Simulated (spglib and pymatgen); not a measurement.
Ba₃In₂Cl₂O₅: a form to analyse

This cell was written in a non-standard basis with a shifted origin.

```xyz
12
Lattice="0.0000 4.3012 0.0000 0.0000 -4.3012 25.5040 2.1506 -2.1506 12.7520" Properties=species:S:1:pos:R:3 pbc="T T T"
Ba     1.2575    -0.9940    18.2223
Ba     1.2575    -0.9940    26.4473
Ba     1.2575    -0.9940    22.3348
Cl     1.2575    -0.9940    29.8536
Cl     1.2575    -0.9940    14.8159
In     1.2575    -0.9940     7.4805
In     1.2575    -0.9940    11.6851
O      1.2575    -3.1446    24.7337
O      1.2575     1.1566    11.9817
O      1.2575    -0.9940     9.5828
O      1.2575    -3.1446    19.9359
O      1.2575    -3.1446    32.6879
```

**Question.** Determine the space group and list the independent atoms.

**Answer.** Tetragonal, point group 4/mmm, Pearson symbol tI24; the primitive cell holds 12 atoms. Sites, in one of the equivalent choices of origin:

Space group I4/mmm (No. 139); a = b = 4.3012 Å, c = 25.5040 Å, α = β = γ = 90.00°

```tsv
atom	site	symmetry	x	y	z
Ba	4e	4mm	0.0000	0.0000	0.3387
Ba	2b	4/mmm	0.0000	0.0000	0.5000
In	4e	4mm	0.0000	0.0000	0.0824
Cl	4e	4mm	0.0000	0.0000	0.2052
O	8g	2mm.	0.0000	0.5000	0.0941
O	2a	4/mmm	0.0000	0.0000	0.0000
```

Coordinates from mp-559933 of the Materials Project (computed, not measured). By spglib and pymatgen, symprec 0.01 Å.
